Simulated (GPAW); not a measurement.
**How KScS2 absorbs and reflects light**

Wanted: where KScS2 starts to absorb, how strongly, and its refractive index.

Program: GPAW 26.7.0. Level of theory: DFT, PBE, plane-wave PAW (GPAW data sets), scalar-relativistic, RPA, optical limit. Results are calculated unless marked as measured.

Most raw output is cut from this account.

## 1. Set-up

The structure is trigonal, space group R-3m (No. 166). The conventional cell has a = 3.811 Å, b = 3.811 Å, c = 21.719 Å, α = 90.00°, β = 90.00°, γ = 120.00°. Nearest to Sc lie 6 S at 2.61 Å. Nearest to K lie 6 S at 3.13 Å. Nearest to S lie 3 Sc at 2.61 Å and 3 K at 3.13 Å. Farther neighbours and most contacts between anions are not listed.

## 2. Ground state

The self-consistent density comes first; it also tells whether there is a gap, which decides the occupations and the need for a Drude term.

This step: DFT, PBE, plane-wave PAW (GPAW data sets), scalar-relativistic, ground state (GPAW 26.7.0).

Contents of gs.py:

```python
from ase import Atoms
from ase.dft.bandgap import bandgap
from gpaw import GPAW, PW, FermiDirac

atoms = Atoms(['Sc', 'K', 'S', 'S'],
              cell=[[1.905300000011, 1.100025467894, 7.239666666700],
                    [-1.905300000011, 1.100025467894, 7.239666666700],
                    [0.000000000000, -2.200050935787, 7.239666666700]],
              scaled_positions=[[0.500000000000, 0.500000000000, 0.500000000000],
                                [0.000000000000, 0.000000000000, 0.000000000000],
                                [0.768870000000, 0.768870000000, 0.768870000000],
                                [0.231130000000, 0.231130000000, 0.231130000000]],
              pbc=[True, True, True])
atoms.calc = GPAW(mode=PW(500), xc='PBE', kpts={'size': (7, 7, 7), 'gamma': True},
                  occupations=FermiDirac(0.05), maxiter=150, txt='gs.txt')
print('energy (eV)', atoms.get_potential_energy())
print('Fermi level (eV)', atoms.calc.get_fermi_level())
print('valence electrons', atoms.calc.get_number_of_electrons())
print('gap (eV)', bandgap(atoms.calc, output=None)[0])
print('direct gap (eV)', bandgap(atoms.calc, direct=True, output=None)[0])
atoms.calc.write('gs.gpw')
```

The run is started by

```sh
> OMP_NUM_THREADS=1 python gs.py
```

The job ended after 2.2 min (1 thread of Arm Neoverse V1, shared host; peak memory 0.29 GiB).

This step gave:

- energy: -21.17 eV
- Fermi energy: 5.161 eV
- gap on the k-mesh: 1.788 eV
- direct gap on the mesh: 2.470 eV
- electrons: 32

There is a gap, 1.79 eV on this mesh (points off the mesh can give less), so no carriers' term is needed.

## 3. Bands for the response

At the fixed density, many empty bands are solved on the mesh of the response, since the spectrum sums over them.

This step: DFT, PBE, plane-wave PAW (GPAW data sets), scalar-relativistic, bands at fixed density (GPAW 26.7.0).

Contents of nscf.py:

```python
from ase.dft.bandgap import bandgap
from gpaw import GPAW, FermiDirac

calc = GPAW('gs.gpw').fixed_density(kpts={'size': (10, 10, 10), 'gamma': True}, nbands=66, convergence={'bands': 60},
                                    occupations=FermiDirac(0.001), txt='nscf.txt')
print('gap (eV)', bandgap(calc, output=None)[0])
print('direct gap (eV)', bandgap(calc, direct=True, output=None)[0])
print('top band over the Fermi level (eV)', min(calc.get_eigenvalues(kpt=k)[59] for k in range(len(calc.get_ibz_k_points()))) - calc.get_fermi_level())
calc.write('full.gpw', mode='all')
```

The run is started by

```sh
> OMP_NUM_THREADS=1 python nscf.py
```

It took 22 min on 1 thread; peak memory 0.6 GiB.

Numbers from this step:

* gap on the k-mesh: 1.752 eV

## 4. Dielectric function, RPA

Local fields let the induced charge screen the field inside the cell, which as a rule lowers ε, most along directions where the density is uneven.

This step: DFT, PBE, plane-wave PAW (GPAW data sets), scalar-relativistic, RPA, optical limit (GPAW 26.7.0).

Contents of df.py:

```python
from gpaw.response.df import DielectricFunction

df = DielectricFunction('full.gpw', frequencies={'type': 'nonlinear', 'domega0': 0.03, 'omega2': 8},
                        ecut=60,
                        eta=0.15,
                        nbands=60,
                        txt='df.txt')
for direction in ['x', 'z']:
    df.get_dielectric_function(xc='RPA', direction=direction, filename=f'df_{direction}.csv')
```

The run is started by

```sh
> OMP_NUM_THREADS=1 python df.py
```

Wall time 4 min (1 thread); peak memory 0.57 GiB.

This step gave:

- electronic dielectric constant ε∞, mean over x, y and z (by symmetry where fewer were run): 5.089
- main peak of Im epsilon, first axis: 4.732 eV

Values under the direct gap are tails of Lorentzian lines. Table of Im ε by photon energy; read off at these points:

| photon energy (eV) | E ∥ x | E ∥ z |
| --- | --- | --- |
| 0.00 | 0 | 0 |
| 0.50 | 0.0391 | 0.0116 |
| 1.00 | 0.0901 | 0.0253 |
| 1.50 | 0.179 | 0.0448 |
| 2.00 | 0.418 | 0.0821 |
| 2.50 | 2.21 | 0.230 |
| 3.00 | 6.15 | 1.02 |
| 3.50 | 4.71 | 1.23 |
| 4.00 | 3.26 | 1.08 |
| 4.50 | 5.96 | 1.88 |
| 4.75 | 6.42 | 2.13 |
| 5.00 | 5.76 | 2.19 |
| 5.50 | 5.65 | 2.64 |
| 6.00 | 4.94 | 3.55 |
| 6.50 | 3.23 | 3.66 |
| 7.00 | 2.67 | 4.01 |
| 7.50 | 3.60 | 3.89 |
| 7.91 | 3.25 | 5.31 |
| 8.00 | 3.30 | 5.07 |
| 8.50 | 2.37 | 4.62 |
| 9.00 | 2.36 | 3.37 |
| 9.50 | 2.17 | 2.74 |
| 10.00 | 2.13 | 2.13 |
| 10.50 | 1.72 | 1.88 |
| 11.00 | 1.61 | 1.83 |
| 11.50 | 1.59 | 1.79 |
| 12.00 | 1.44 | 1.60 |
| 12.50 | 1.58 | 1.40 |
| 13.00 | 1.42 | 1.35 |
| 13.50 | 1.32 | 1.83 |
| 14.00 | 1.11 | 1.85 |
| 14.50 | 1.09 | 1.38 |
| 15.00 | 0.840 | 1.12 |
| 15.50 | 0.726 | 1.20 |
| 16.00 | 0.675 | 1.16 |
| 16.50 | 0.642 | 0.927 |
| 17.00 | 0.721 | 0.932 |
| 17.50 | 0.751 | 0.937 |
| 18.00 | 0.742 | 0.827 |
| 18.50 | 0.884 | 0.742 |
| 19.00 | 0.863 | 0.835 |
| 19.50 | 0.693 | 0.682 |
| 20.00 | 0.488 | 0.671 |
| 20.50 | 0.472 | 0.693 |
| 21.00 | 0.444 | 0.576 |
| 21.50 | 0.421 | 0.461 |

The Re ε by photon energy:

| photon energy (eV) | E ∥ x | E ∥ z |
| --- | --- | --- |
| 0 | 5.68 | 3.90 |
| 1 | 5.95 | 3.98 |
| 2 | 7.26 | 4.29 |
| 3 | 6.49 | 4.90 |
| 4 | 5.17 | 4.58 |
| 5 | 2.46 | 4.73 |
| 6 | 0.637 | 4.16 |
| 7 | 0.942 | 2.96 |
| 8 | 0.426 | 1.63 |
| 9 | 0.486 | -0.0803 |
| 10 | 0.229 | 0.0631 |
| 11 | 0.403 | 0.399 |
| 12 | 0.440 | 0.408 |
| 13 | 0.266 | 0.841 |
| 14 | 0.159 | 0.260 |
| 15 | 0.151 | 0.266 |
| 16 | 0.424 | 0.256 |
| 17 | 0.618 | 0.392 |
| 18 | 0.681 | 0.335 |
| 19 | 0.445 | 0.383 |
| 20 | 0.390 | 0.420 |
| 21 | 0.526 | 0.297 |

The Im ε, E ∥ x has structure finer than the step of the table below, so its rows give means over 1 eV, whole bins alone (the curve runs from 0 to 21.9 eV). Peaks (eV: height): without local fields 2.9: 7.68, 4.7: 7.66, 7.5: 4.10; with local fields 3.0: 6.16, 4.7: 6.42, 7.6: 3.62.

Values under the direct gap are tails of Lorentzian lines. Im ε, E ∥ x against photon energy; means over each step:

| photon energy (eV) | without local fields | with local fields |
| --- | --- | --- |
| 1 | 0.117 | 0.0962 |
| 2 | 0.793 | 0.624 |
| 3 | 6.23 | 5.12 |
| 4 | 4.59 | 4.00 |
| 5 | 6.83 | 5.89 |
| 6 | 5.09 | 4.83 |
| 7 | 3.26 | 2.89 |
| 8 | 3.56 | 3.11 |
| 9 | 3.07 | 2.32 |
| 10 | 2.77 | 2.00 |
| 11 | 2.25 | 1.61 |
| 12 | 2.05 | 1.51 |
| 13 | 1.61 | 1.44 |
| 14 | 1.05 | 1.16 |
| 15 | 0.746 | 0.871 |
| 16 | 0.598 | 0.676 |
| 17 | 0.620 | 0.720 |
| 18 | 0.850 | 0.774 |
| 19 | 0.864 | 0.838 |
| 20 | 0.750 | 0.529 |
| 21 | 0.902 | 0.442 |

The loss function −Im 1/ε at q → 0 has structure finer than the step of the table below, so its rows give means over 0.5 eV, whole bins alone (the curve runs from 0 to 21.9 eV). Peaks (eV: height): E ∥ x 15.15: 1.21, 19.81: 1.36; E ∥ z 12.67: 0.650, 21.35: 1.46.

Values under the direct gap are tails of Lorentzian lines. The loss function −Im 1/ε at q → 0 by energy loss; means over each step:

| energy loss (eV) | E ∥ x | E ∥ z |
| --- | --- | --- |
| 0.5 | 0.00119 | 7.6e-4 |
| 1.0 | 0.00256 | 0.00160 |
| 1.5 | 0.00446 | 0.00270 |
| 2.0 | 0.00823 | 0.00457 |
| 2.5 | 0.0260 | 0.0120 |
| 3.0 | 0.0764 | 0.0406 |
| 3.5 | 0.126 | 0.0567 |
| 4.0 | 0.0935 | 0.0512 |
| 4.5 | 0.0969 | 0.0635 |
| 5.0 | 0.142 | 0.0824 |
| 5.5 | 0.162 | 0.0971 |
| 6.0 | 0.197 | 0.115 |
| 6.5 | 0.303 | 0.133 |
| 7.0 | 0.324 | 0.155 |
| 7.5 | 0.265 | 0.154 |
| 8.0 | 0.309 | 0.177 |
| 8.5 | 0.413 | 0.216 |
| 9.0 | 0.408 | 0.288 |
| 9.5 | 0.449 | 0.365 |
| 10.0 | 0.479 | 0.462 |
| 10.5 | 0.575 | 0.510 |
| 11.0 | 0.593 | 0.516 |
| 11.5 | 0.601 | 0.536 |
| 12.0 | 0.626 | 0.594 |
| 12.5 | 0.603 | 0.639 |
| 13.0 | 0.676 | 0.540 |
| 13.5 | 0.738 | 0.470 |
| 14.0 | 0.866 | 0.542 |
| 14.5 | 0.899 | 0.724 |
| 15.0 | 1.13 | 0.823 |
| 15.5 | 1.14 | 0.779 |
| 16.0 | 1.05 | 0.843 |
| 16.5 | 0.885 | 0.963 |
| 17.0 | 0.802 | 0.917 |
| 17.5 | 0.820 | 0.944 |
| 18.0 | 0.751 | 1.03 |
| 18.5 | 0.784 | 1.04 |
| 19.0 | 0.928 | 1.01 |
| 19.5 | 1.21 | 1.17 |
| 20.0 | 1.24 | 1.09 |
| 20.5 | 1.05 | 1.16 |
| 21.0 | 0.933 | 1.36 |
| 21.5 | 0.840 | 1.41 |

Table of reflectivity at normal incidence by photon energy; read off at these points:

| photon energy (eV) | E ∥ x (%) | E ∥ z (%) |
| --- | --- | --- |
| 0.00 | 16.7 | 10.7 |
| 0.50 | 16.9 | 10.8 |
| 1.00 | 17.5 | 11.0 |
| 1.50 | 18.7 | 11.5 |
| 2.00 | 21.1 | 12.2 |
| 2.50 | 26.4 | 13.6 |
| 2.86 | 29.2 | 14.8 |
| 3.00 | 28.3 | 14.9 |
| 3.50 | 22.7 | 14.1 |
| 4.00 | 19.9 | 14.0 |
| 4.50 | 27.1 | 16.7 |
| 4.79 | 28.2 | 16.2 |
| 5.00 | 27.0 | 16.4 |
| 5.50 | 27.5 | 16.9 |
| 6.00 | 28.2 | 19.2 |
| 6.33 | 29.9 | 18.7 |
| 6.50 | 26.5 | 19.0 |
| 7.00 | 16.5 | 20.0 |
| 7.50 | 20.8 | 19.6 |
| 8.00 | 22.5 | 25.8 |
| 8.21 | 24.1 | 25.3 |
| 8.50 | 19.9 | 26.2 |
| 8.83 | 16.9 | 28.0 |
| 9.00 | 17.3 | 26.0 |
| 9.50 | 18.2 | 24.4 |
| 10.00 | 18.1 | 19.8 |
| 10.50 | 16.2 | 16.2 |
| 11.00 | 13.4 | 14.8 |
| 11.50 | 13.5 | 14.9 |
| 12.00 | 11.9 | 13.3 |
| 12.50 | 13.3 | 11.1 |
| 13.00 | 13.9 | 8.02 |
| 13.50 | 13.7 | 12.0 |
| 13.77 | 14.7 | 14.1 |
| 14.00 | 14.0 | 16.4 |
| 14.13 | 12.7 | 17.3 |
| 14.50 | 13.1 | 16.4 |
| 15.00 | 13.3 | 12.2 |
| 15.50 | 8.79 | 11.9 |
| 16.00 | 6.97 | 12.6 |
| 16.50 | 4.79 | 10.4 |
| 17.00 | 4.81 | 9.11 |
| 17.50 | 5.35 | 10.0 |
| 18.00 | 4.42 | 9.41 |
| 18.50 | 6.22 | 8.26 |
| 19.00 | 7.89 | 8.65 |
| 19.50 | 9.50 | 9.01 |
| 20.00 | 6.57 | 7.02 |
| 20.50 | 4.99 | 8.39 |
| 21.00 | 4.00 | 9.03 |
| 21.50 | 3.33 | 7.90 |

Optical constants at common wavelengths, from n + ik = √ε:

| wavelength (nm) | n x | k x | R (%) x | 1/α x | n z | k z | R (%) z | 1/α z |
| --- | --- | --- | --- | --- | --- | --- | --- | --- |
| 1550 | 2.42 | 0.014 | 17.2 | 8.9 µm | 1.99 | 0.005 | 10.9 | 25 µm |
| 1064 | 2.46 | 0.023 | 17.8 | 3.7 µm | 2.00 | 0.008 | 11.1 | 11 µm |
| 800 | 2.54 | 0.038 | 18.9 | 1.7 µm | 2.03 | 0.012 | 11.5 | 5.5 µm |
| 633 | 2.68 | 0.072 | 20.8 | 702 nm | 2.07 | 0.019 | 12.1 | 2.7 µm |
| 450 | 3.09 | 0.793 | 28.8 | 45 nm | 2.22 | 0.130 | 14.6 | 276 nm |
| 248 | 2.09 | 1.379 | 27.0 | 14 nm | 2.23 | 0.492 | 16.4 | 40 nm |
| 193 | 1.29 | 1.407 | 28.6 | 11 nm | 2.13 | 0.851 | 19.0 | 18 nm |

Below the direct gap, k and the depth come from the tails of the Lorentzian lines, not from transitions.

Rows near the edge hang on the gap, which this functional as a rule makes too small, and phonon-assisted absorption is left out.

At 1064 nm the birefringence n(z) − n(x) is -0.460: the crystal is uniaxial negative at this level.

## 5. Outcome

```
electronic dielectric constant ε∞, mean over x, y and z (by symmetry where fewer were run) (RPA) : 5.09
main peak of Im epsilon, first axis                                                              : 4.73 eV
```

**Reading.** At this level (PBE, RPA) KScS2 has a mean ε∞ = 5.09 and n = 2.42 at 1550 nm (E ∥ x), and Im ε peaks at 4.7 eV (E ∥ x). On the mesh the gap is 1.75 eV and the least direct gap 2.47 eV, so on this mesh the band edges lie at different points. Local fields change the static value along x from 6.48 to 5.68 (-12 %). Distinct maxima of Im ε, read by a parabola through the highest points, lie at 2.96 eV (6.2), 4.73 eV (6.4), 5.47 eV (5.7) and 7.54 eV (3.6) for E ∥ x. The static values by axis are 5.68 (x), 3.90 (z). At 1064 nm the birefringence n(z) − n(x) is -0.460: the crystal is uniaxial negative at this level. Excitons and phonon-assisted transitions are missing; PBE gaps are as a rule too small, which pulls the onset down and ε∞ up. The sum runs over mesh points, so small or evenly spaced maxima can still be ripples of the mesh. In this version of GPAW the matrix elements of the optical limit are incomplete, which can lower ε − 1 by up to a tenth where first-row anions or d states rule, and shift it by more in d metals.

[Machine, clock and banner lines and Python warnings are left out of the logs.]

[Logs are printed without paths, hosts, clocks, repeated set-up lines and the standing remarks that a program may print on its own settings, such as how far it seeks lower states.]

[Hosts, paths, dates, database ids (printed as entryN), source tags and the programs' standing remarks are cut or masked in the printed files.]
